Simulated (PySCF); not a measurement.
Gas-phase reaction: 3 GeH3F ⇌ GeF3 + 2 GeH2 + 5 H

Computed with PySCF (xtb for GFN2) and rigid-rotor harmonic-oscillator thermochemistry at 1 bar. † marks an energy on the PBE0/def2-TZVP geometry and frequencies; other levels use their own. MP2 and CCSD(T) freeze the core. Open shells (unrestricted): GeF3 (multiplicity 2), H (multiplicity 2); the rest are closed-shell singlets. GFN2 has no spin-polarisation term. Ge: all electrons, no relativistic terms. GeF3, GeH2: computed as isolated molecules; such fragments, hydroxides, amides, oligomers or adducts are transient or little studied in the gas. MP2 isn't extrapolated to the basis-set limit. CCSD(T) isn't extrapolated to the basis-set limit.

CCSD(T)/def2-TZVPP† gives ΔH°(298 K) = 1552 kJ.

Problem. What do GFN2-xTB, r2SCAN/def2-TZVP†, MP2/def2-TZVPP† give?

Solution. GFN2-xTB: 1567 kJ; r2SCAN/def2-TZVP†: 1531 kJ; MP2/def2-TZVPP†: 1520 kJ. For scale, ΔH°(298 K) is 1552 kJ at this level, 1519 kJ at ωB97M-V/def2-TZVP†, and runs from 1227 to 1651 kJ over the 20 levels computed.
